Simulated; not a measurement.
The band gap in a series of structures.

Cell A: a supercell of 64 sites of MgO (rock salt, Fm-3m) with one empty O site amid 6 Mg; spin state with PBE: run without spin, k-point mesh 3×3×3.
```yaml
crystal:
  lattice:
    - [8.50872, 0.00000, 0.00000]
    - [0.00000, 8.50872, 0.00000]
    - [0.00000, 0.00000, 8.50872]
  atoms:
    - { symbol: Mg, position: [0.99997, 0.00000, 0.00000] }
    - { symbol: O, position: [0.25000, 0.00000, 0.00000] }
    - { symbol: Mg, position: [0.00007, 0.25007, 0.25007] }
    - { symbol: O, position: [0.25000, 0.24938, 0.24938] }
    - { symbol: Mg, position: [0.25000, 0.00000, 0.24960] }
    - { symbol: O, position: [0.00004, 0.00000, 0.25004] }
    - { symbol: Mg, position: [0.25000, 0.24960, 0.00000] }
    - { symbol: O, position: [0.00004, 0.25004, 0.00000] }
    - { symbol: Mg, position: [0.99960, 0.00000, 0.50000] }
    - { symbol: O, position: [0.25000, 0.00000, 0.50000] }
    - { symbol: Mg, position: [0.00007, 0.25007, 0.74993] }
    - { symbol: O, position: [0.25000, 0.24938, 0.75062] }
    - { symbol: Mg, position: [0.25000, 0.00000, 0.75040] }
    - { symbol: O, position: [0.00004, 0.00000, 0.74996] }
    - { symbol: Mg, position: [0.25000, 0.24833, 0.50000] }
    - { symbol: O, position: [0.99938, 0.24938, 0.50000] }
    - { symbol: Mg, position: [0.99960, 0.50000, 0.00000] }
    - { symbol: O, position: [0.25000, 0.50000, 0.00000] }
    - { symbol: Mg, position: [0.00007, 0.74993, 0.25007] }
    - { symbol: O, position: [0.25000, 0.75062, 0.24938] }
    - { symbol: Mg, position: [0.25000, 0.50000, 0.24833] }
    - { symbol: O, position: [0.99938, 0.50000, 0.24938] }
    - { symbol: Mg, position: [0.25000, 0.75040, 0.00000] }
    - { symbol: O, position: [0.00004, 0.74996, 0.00000] }
    - { symbol: Mg, position: [0.99833, 0.50000, 0.50000] }
    - { symbol: Mg, position: [0.00007, 0.74993, 0.74993] }
    - { symbol: O, position: [0.25000, 0.75062, 0.75062] }
    - { symbol: Mg, position: [0.25000, 0.50000, 0.75167] }
    - { symbol: O, position: [0.99938, 0.50000, 0.75062] }
    - { symbol: Mg, position: [0.25000, 0.75167, 0.50000] }
    - { symbol: O, position: [0.99938, 0.75062, 0.50000] }
    - { symbol: Mg, position: [0.50003, 0.00000, 0.00000] }
    - { symbol: O, position: [0.75000, 0.00000, 0.00000] }
    - { symbol: Mg, position: [0.49993, 0.25007, 0.25007] }
    - { symbol: O, position: [0.75000, 0.25004, 0.25004] }
    - { symbol: Mg, position: [0.75000, 0.00000, 0.24997] }
    - { symbol: O, position: [0.49996, 0.00000, 0.25004] }
    - { symbol: Mg, position: [0.75000, 0.24997, 0.00000] }
    - { symbol: O, position: [0.49996, 0.25004, 0.00000] }
    - { symbol: Mg, position: [0.50040, 0.00000, 0.50000] }
    - { symbol: O, position: [0.75000, 0.00000, 0.50000] }
    - { symbol: Mg, position: [0.49993, 0.25007, 0.74993] }
    - { symbol: O, position: [0.75000, 0.25004, 0.74996] }
    - { symbol: Mg, position: [0.75000, 0.00000, 0.75003] }
    - { symbol: O, position: [0.49996, 0.00000, 0.74996] }
    - { symbol: Mg, position: [0.75000, 0.24960, 0.50000] }
    - { symbol: O, position: [0.50062, 0.24938, 0.50000] }
    - { symbol: Mg, position: [0.50040, 0.50000, 0.00000] }
    - { symbol: O, position: [0.75000, 0.50000, 0.00000] }
    - { symbol: Mg, position: [0.49993, 0.74993, 0.25007] }
    - { symbol: O, position: [0.75000, 0.74996, 0.25004] }
    - { symbol: Mg, position: [0.75000, 0.50000, 0.24960] }
    - { symbol: O, position: [0.50062, 0.50000, 0.24938] }
    - { symbol: Mg, position: [0.75000, 0.75003, 0.00000] }
    - { symbol: O, position: [0.49996, 0.74996, 0.00000] }
    - { symbol: Mg, position: [0.50167, 0.50000, 0.50000] }
    - { symbol: O, position: [0.75000, 0.50000, 0.50000] }
    - { symbol: Mg, position: [0.49993, 0.74993, 0.74993] }
    - { symbol: O, position: [0.75000, 0.74996, 0.74996] }
    - { symbol: Mg, position: [0.75000, 0.50000, 0.75040] }
    - { symbol: O, position: [0.50062, 0.50000, 0.75062] }
    - { symbol: Mg, position: [0.75000, 0.75040, 0.50000] }
    - { symbol: O, position: [0.50062, 0.75062, 0.50000] }
```

Cell B: a supercell of 64 sites of CaO (rock salt, Fm-3m) with one empty O site amid 6 Ca; spin state with PBE: run without spin, k-point mesh 3×3×3.
```yaml
crystal:
  lattice:
    - [9.66142, 0.00000, 0.00000]
    - [0.00000, 9.66142, 0.00000]
    - [0.00000, 0.00000, 9.66142]
  atoms:
    - { symbol: Ca, position: [0.99965, 0.00000, 0.00000] }
    - { symbol: O, position: [0.25000, 0.00000, 0.00000] }
    - { symbol: Ca, position: [0.00046, 0.25046, 0.25046] }
    - { symbol: O, position: [0.25000, 0.24914, 0.24914] }
    - { symbol: Ca, position: [0.25000, 0.00000, 0.24877] }
    - { symbol: O, position: [0.00001, 0.00000, 0.25001] }
    - { symbol: Ca, position: [0.25000, 0.24877, 0.00000] }
    - { symbol: O, position: [0.00001, 0.25001, 0.00000] }
    - { symbol: Ca, position: [0.99877, 0.00000, 0.50000] }
    - { symbol: O, position: [0.25000, 0.00000, 0.50000] }
    - { symbol: Ca, position: [0.00046, 0.25046, 0.74954] }
    - { symbol: O, position: [0.25000, 0.24914, 0.75086] }
    - { symbol: Ca, position: [0.25000, 0.00000, 0.75123] }
    - { symbol: O, position: [0.00001, 0.00000, 0.74999] }
    - { symbol: Ca, position: [0.25000, 0.24454, 0.50000] }
    - { symbol: O, position: [0.99914, 0.24914, 0.50000] }
    - { symbol: Ca, position: [0.99877, 0.50000, 0.00000] }
    - { symbol: O, position: [0.25000, 0.50000, 0.00000] }
    - { symbol: Ca, position: [0.00046, 0.74954, 0.25046] }
    - { symbol: O, position: [0.25000, 0.75086, 0.24914] }
    - { symbol: Ca, position: [0.25000, 0.50000, 0.24454] }
    - { symbol: O, position: [0.99914, 0.50000, 0.24914] }
    - { symbol: Ca, position: [0.25000, 0.75123, 0.00000] }
    - { symbol: O, position: [0.00001, 0.74999, 0.00000] }
    - { symbol: Ca, position: [0.99454, 0.50000, 0.50000] }
    - { symbol: Ca, position: [0.00046, 0.74954, 0.74954] }
    - { symbol: O, position: [0.25000, 0.75086, 0.75086] }
    - { symbol: Ca, position: [0.25000, 0.50000, 0.75546] }
    - { symbol: O, position: [0.99914, 0.50000, 0.75086] }
    - { symbol: Ca, position: [0.25000, 0.75546, 0.50000] }
    - { symbol: O, position: [0.99914, 0.75086, 0.50000] }
    - { symbol: Ca, position: [0.50035, 0.00000, 0.00000] }
    - { symbol: O, position: [0.75000, 0.00000, 0.00000] }
    - { symbol: Ca, position: [0.49954, 0.25046, 0.25046] }
    - { symbol: O, position: [0.75000, 0.25001, 0.25001] }
    - { symbol: Ca, position: [0.75000, 0.00000, 0.24965] }
    - { symbol: O, position: [0.49999, 0.00000, 0.25001] }
    - { symbol: Ca, position: [0.75000, 0.24965, 0.00000] }
    - { symbol: O, position: [0.49999, 0.25001, 0.00000] }
    - { symbol: Ca, position: [0.50123, 0.00000, 0.50000] }
    - { symbol: O, position: [0.75000, 0.00000, 0.50000] }
    - { symbol: Ca, position: [0.49954, 0.25046, 0.74954] }
    - { symbol: O, position: [0.75000, 0.25001, 0.74999] }
    - { symbol: Ca, position: [0.75000, 0.00000, 0.75035] }
    - { symbol: O, position: [0.49999, 0.00000, 0.74999] }
    - { symbol: Ca, position: [0.75000, 0.24877, 0.50000] }
    - { symbol: O, position: [0.50086, 0.24914, 0.50000] }
    - { symbol: Ca, position: [0.50123, 0.50000, 0.00000] }
    - { symbol: O, position: [0.75000, 0.50000, 0.00000] }
    - { symbol: Ca, position: [0.49954, 0.74954, 0.25046] }
    - { symbol: O, position: [0.75000, 0.74999, 0.25001] }
    - { symbol: Ca, position: [0.75000, 0.50000, 0.24877] }
    - { symbol: O, position: [0.50086, 0.50000, 0.24914] }
    - { symbol: Ca, position: [0.75000, 0.75035, 0.00000] }
    - { symbol: O, position: [0.49999, 0.74999, 0.00000] }
    - { symbol: Ca, position: [0.50546, 0.50000, 0.50000] }
    - { symbol: O, position: [0.75000, 0.50000, 0.50000] }
    - { symbol: Ca, position: [0.49954, 0.74954, 0.74954] }
    - { symbol: O, position: [0.75000, 0.74999, 0.74999] }
    - { symbol: Ca, position: [0.75000, 0.50000, 0.75123] }
    - { symbol: O, position: [0.50086, 0.50000, 0.75086] }
    - { symbol: Ca, position: [0.75000, 0.75123, 0.50000] }
    - { symbol: O, position: [0.50086, 0.75086, 0.50000] }
```

Computed with an electronic-structure code (plane waves, PAW), its PAW set soft_1, cutoff 420 eV, 500 eV for r2SCAN. The structures are at rest with PBE, within the held lattices; other levels are single points on them. HSE06 runs on coarser k-point meshes, its gaps mended by the PBE difference between the two meshes. Neutral cells; Fermi-Dirac smearing of at most 0.05 eV in the solids, energies taken to zero width. The lattices are those relaxed with PBE, so at other levels the solids can be strained, which adds to the spread. Larger cells are relaxed from a start prepared with the learned potential CHGNet, on a coarser mesh till forces fall under 0.03 eV/Å, which some starts already meet. No structure search was made; lower ones may exist. Values are for these cell sizes. A dispersion term ran beside these levels; it doesn't touch the electrons. Gaps are highest filled to lowest empty Kohn-Sham level on the run's k-point mesh, states of defects and surfaces included; edges off the mesh make the true gap smaller, and under 0.08 eV counts as none.

**Question.** What does HSE06 give for the band gap of each cell (eV)?

**Answer.** 
```json
[
 {"cell": "A", "HSE06": "3.49"},
 {"cell": "B", "HSE06": "1.67"}
]
```

With HSE06 the value of A exceeds that of B by 1.82 eV.

**Question.** And at the other levels?

**Answer.** 
```tsv
system	PBE	r2SCAN
A	2.50	3.05
B	0.69	0.95
```

With PBE the value of A exceeds that of B by 1.81 eV. With r2SCAN the value of A exceeds that of B by 2.1 eV.

The program is a code for electronic structure.
